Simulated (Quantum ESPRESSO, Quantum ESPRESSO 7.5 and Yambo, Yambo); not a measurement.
**TeAsI (2H monolayer (Janus)): G0W0 with Yambo, start to end**

How does a plane-wave GW calculation on TeAsI (2H monolayer (Janus)) run from the first input to the gap?

Calculated with Quantum ESPRESSO 7.5 and Yambo 5.3.0; PBE and many-body steps on it, plane waves.

Report form: the programs' logs are mostly left out.

### Step 1. Starting point

The cell holds 3 atoms: 1 As, 1 Te and 1 I. Cell: a = 3.949 Å, b = 3.949 Å, c = 16.000 Å, α = 90.0°, β = 90.0°, γ = 120.0°. Vacuum lies along c.

The structure was relaxed with PBE. The runs that relaxed it are not among those shown. Spin-orbit coupling is left out unless a step names it.

### Step 2. Ground state

This step: Quantum ESPRESSO 7.5; DFT, PBE, plane waves, norm-conserving pseudopotentials.

The ground-state density comes first.

pw.in

```
&control
  calculation = 'scf'
  prefix = 'x'
  outdir = 'o'
  pseudo_dir = 'pseudo'
/
&system
  ibrav = 0
  nat = 3
  ntyp = 3
  ecutwfc = 100.0
  nbnd = 41
  force_symmorphic = .true.
/
&electrons
  conv_thr = 1e-10
  electron_maxstep = 80
  mixing_beta = 0.5
/
ATOMIC_SPECIES
  As 74.922 As.upf
  Te 127.6 Te.upf
  I 126.9 I.upf
CELL_PARAMETERS angstrom
  3.9487081709 -0.0000000002 0.0000000000
  -1.9743540852 3.4196815882 0.0000000000
  0.0000000000 0.0000000000 16.0000000000
ATOMIC_POSITIONS crystal
  As 0.3333333333 0.6666666667 0.5091550436
  Te 0.6666666667 0.3333333333 0.6147926508
  I 0.6666666667 0.3333333333 0.3760523057
K_POINTS automatic
  9 9 1 0 0 0
```

The run is started by

```console
OMP_NUM_THREADS=1 mpirun -n 4 pw.x -nk 4 -in pw.in > pw.out
```

Wall time 74 s (4 MPI ranks of Arm Neoverse V1, shared host); peak memory 1.1 GiB; 4.9 min of CPU time.

This step gave:

```yaml
total_energy: -24449.1709 eV
gap: 0.7484 eV
k_of_the_valence_top: 0, 0, 0
k_of_the_conduction_bottom: 0.3333, 0.3333, 0
least_direct_gap: 1.264 eV
```

The gap is indirect, with the least direct gap 0.52 eV higher.

### Step 3. Bands along the symmetry lines

The cheap functional maps the bands first; the places of the edges decide which points the dearer methods must see.

pw.in

```
&control
  calculation = 'bands'
  prefix = 'x'
  outdir = 'o'
  pseudo_dir = 'pseudo'
/
&system
  ibrav = 0
  nat = 3
  ntyp = 3
  ecutwfc = 100.0
  nbnd = 42
  force_symmorphic = .true.
/
&electrons
  conv_thr = 1e-9
  electron_maxstep = 80
  diago_full_acc = .true.
  diago_thr_init = 5e-6
/
ATOMIC_SPECIES
  As 74.922 As.upf
  Te 127.6 Te.upf
  I 126.9 I.upf
CELL_PARAMETERS angstrom
  3.9487081709 -0.0000000002 0.0000000000
  -1.9743540852 3.4196815882 0.0000000000
  0.0000000000 0.0000000000 16.0000000000
ATOMIC_POSITIONS crystal
  As 0.3333333333 0.6666666667 0.5091550436
  Te 0.6666666667 0.3333333333 0.6147926508
  I 0.6666666667 0.3333333333 0.3760523057
K_POINTS crystal
  25
  0.00000000 0.00000000 0.00000000 1
  0.06250000 0.00000000 0.00000000 1
  0.12500000 0.00000000 0.00000000 1
  0.18750000 0.00000000 0.00000000 1
  0.25000000 0.00000000 0.00000000 1
  0.31250000 0.00000000 0.00000000 1
  0.37500000 0.00000000 0.00000000 1
  0.43750000 0.00000000 0.00000000 1
  0.50000000 0.00000000 0.00000000 1
  0.47916667 0.04166667 0.00000000 1
  0.45833333 0.08333333 0.00000000 1
  0.43750000 0.12500000 0.00000000 1
  0.41666666 0.16666666 0.00000000 1
  0.39583333 0.20833333 0.00000000 1
  0.37500000 0.25000000 0.00000000 1
  0.35416666 0.29166666 0.00000000 1
  0.33333333 0.33333333 0.00000000 1
  0.29166666 0.29166666 0.00000000 1
  0.25000000 0.25000000 0.00000000 1
  0.20833333 0.20833333 0.00000000 1
  0.16666666 0.16666666 0.00000000 1
  0.12500000 0.12500000 0.00000000 1
  0.08333333 0.08333333 0.00000000 1
  0.04166667 0.04166667 0.00000000 1
  0.00000000 0.00000000 0.00000000 1
```

Elapsed: 33 s, on 4 MPI ranks; peak memory 0.91 GiB; 2.2 min of CPU time.

This step gave:

```
gap                        : 0.7484 eV
k of the valence top       : 0, 0, 0
k of the conduction bottom : 0.3333, 0.3333, 0
least direct gap           : 1.275 eV
```

The gap is 0.748 eV, as in the run before at this level.

Electronic bands along the path, in eV, zero at the top of the highest filled band:

```csv
point,band 33,band 34,band 35,band 36,band 37,band 38,band 39,band 40
Γ,-1.48,-1.23,0.00,0.00,1.37,1.37,1.66,4.10
halfway,-2.34,-1.61,-0.94,-0.47,1.20,2.04,2.44,4.73
M,-2.91,-2.05,-1.12,-0.87,1.05,1.65,2.21,5.39
halfway,-3.63,-1.91,-1.48,-0.97,1.28,2.00,2.40,5.81
K,-3.74,-2.55,-1.39,-0.86,0.75,2.45,2.99,6.70
halfway,-3.05,-1.55,-0.97,-0.58,1.31,1.95,2.62,5.01
Γ,-1.48,-1.23,0.00,0.00,1.37,1.37,1.66,4.10
```

### Step 4. Empty states on the mesh, 6×6×1 mesh, 153 bands

The sums over transitions need many empty states on a uniform mesh; this step solves for them.

pw.in

```
&control
  calculation = 'nscf'
  prefix = 'x'
  outdir = 'o'
  pseudo_dir = 'pseudo'
/
&system
  ibrav = 0
  nat = 3
  ntyp = 3
  ecutwfc = 100.0
  nbnd = 153
  force_symmorphic = .true.
/
&electrons
  conv_thr = 1e-9
  electron_maxstep = 80
  diago_full_acc = .true.
  diago_thr_init = 5e-6
/
ATOMIC_SPECIES
  As 74.922 As.upf
  Te 127.6 Te.upf
  I 126.9 I.upf
CELL_PARAMETERS angstrom
  3.9487081709 -0.0000000002 0.0000000000
  -1.9743540852 3.4196815882 0.0000000000
  0.0000000000 0.0000000000 16.0000000000
ATOMIC_POSITIONS crystal
  As 0.3333333333 0.6666666667 0.5091550436
  Te 0.6666666667 0.3333333333 0.6147926508
  I 0.6666666667 0.3333333333 0.3760523057
K_POINTS automatic
  6 6 1 0 0 0
```

It took 1.8 min on 4 MPI ranks; peak memory 1.7 GiB; 7.1 min of CPU time.

This step gave:

| Item | Value |
| --- | --- |
| gap | 0.7484 eV |
| k of the valence top | 0, 0, 0 |
| k of the conduction bottom | 0.3333, 0.3333, 0 |
| least direct gap | 1.373 eV |
| k points computed | 7 |
| lowest point of the top converged band, above the valence top | 35.83 eV |

On this mesh the gap is 0.748 eV.

### Step 5. Conversion and set-up

This step: Yambo 5.3.0; conversion and set-up on PBE, plane waves, norm-conserving pseudopotentials.

The states are converted to the many-body program's format and the q mesh is built.

The run is started by

```console
(cd o/x.save; p2y > p2y.log; mv SAVE ../..); yambo > setup.log
```

### Step 6. Screening and self-energy, 6×6×1 mesh, 153 bands, screening to 108.8 eV

G0W0 replaces the xc potential by the self-energy, built once from these orbitals. Only a window of levels is corrected, while the sums run over the empty bands that the input names.

This step: G0W0 on PBE, plane waves, norm-conserving pseudopotentials.

gw1.in

```
HF_and_locXC
gw0
dyson
ppa
em1d
rim_cut
rim_w
RandQpts= 3000000
RandGvec= 100 RL
CUTGeo= "slab z"
RandGvecW= 9 RL
EXXRLvcs= 100 Ry
VXCRLvcs= 400 Ry
Chimod= "HARTREE"
% BndsRnXp
 1 | 153 |
%
NGsBlkXp= 8 Ry
% LongDrXp
 1 | 1 | 0 |
%
% GbndRnge
 1 | 153 |
%
DysSolver= "n"
ExtendOut
PPAPntXp= 27.21138 eV
% QPkrange
 1 | 1 | 35 | 38 |
 7 | 7 | 35 | 38 |
 2 | 2 | 35 | 38 |
%
```

The run is started by

```console
OMP_NUM_THREADS=1 mpirun -n 4 yambo -F gw1.in -J gw1 -C gw1 > gw1.log
```

This step gave:

```
G0W0 gap on the points computed              : 1.379 eV
starting gap on the mesh                     : 0.7484 eV
k of the valence top                         : 0, 0, 0
k of the conduction bottom                   : 0.3333, 0.3333, 0
least direct G0W0 gap on the computed points : 2.112 eV
Z at the valence top                         : 0.7269
Z at the conduction bottom                   : 0.7317
```

The gap on the mesh goes from 0.75 eV to 1.38 eV, a correction of +0.63 eV.

Limits: finite bands, cutoff and mesh; no spin-orbit coupling. v1 is the top filled band, c1 the lowest empty one. The levels before and after the correction (eV, zero at the valence-band top of each column):

```csv
,conduction bottom,valence top
Kohn-Sham,0.75,0.00
G0W0,1.38,0.00
```

```csv
,level,energy (eV)
Kohn-Sham,Γ v2-v1,0.000
Kohn-Sham,Γ c1-c2,1.373
Kohn-Sham,(0.333 0.333 0) v2,-1.392
Kohn-Sham,(0.333 0.333 0) v1,-0.861
Kohn-Sham,(0.333 0.333 0) c1,0.748
Kohn-Sham,(0.333 0.333 0) c2,2.452
G0W0,Γ v2-v1,0.000
G0W0,Γ c1-c2,2.137
G0W0,(0.333 0.333 0) v2,-1.531
G0W0,(0.333 0.333 0) v1,-0.984
G0W0,(0.333 0.333 0) c1,1.379
G0W0,(0.333 0.333 0) c2,3.254
```

### Step 7. Where the time went

Times are wall times on the hardware named with each run, good to a factor of about two.

```csv
step,time,memory (GiB)
ground state,74 s,1.1
bands along the symmetry lines,33 s,0.91
empty states on the mesh,1.8 min,1.7
```

### Step 8. What came out

- PBE gap: 0.75 eV, indirect
- G0W0 gap on the mesh: 1.38 eV
- GW settings: 6×6×1 mesh, 153 bands, screening to 108.8 eV, Godby-Needs plasmon pole
- known limits: not at the basis limit; no spin-orbit coupling

In words: G0W0 moves the gap on the mesh from 0.75 eV to 1.38 eV (+0.63 eV), with Z of 0.73 and 0.73 at the edges. Only 3 of the mesh's irreducible points were corrected, so a valley elsewhere could overtake. The dearest step here is «screening and self-energy». Bands and cutoff are finite, so the gap is not at the basis limit. The miss can reach some tenths of an eV and take either sign; the mesh is an error of its own. In the G0W0 run levels were corrected at 3 k points alone, so a gap called «on the mesh» is the least over those, and an edge elsewhere would be missed. The many-body steps are scalar-relativistic: spin-orbit coupling is not in them.

[Paths, hosts, dates, memory and timing lines, banners, echoed tables and standing remarks are left out of the program output.]

[Logs are printed without paths, hosts, clocks, repeated set-up lines and the standing remarks that a program may print on its own settings, such as how far it seeks lower states.]

[Runs of the session that timed out or met a known fault of the program may be left out.]

[Hosts, paths, dates, database ids (printed as entryN), source tags and the programs' standing remarks are cut or masked in the printed files.]
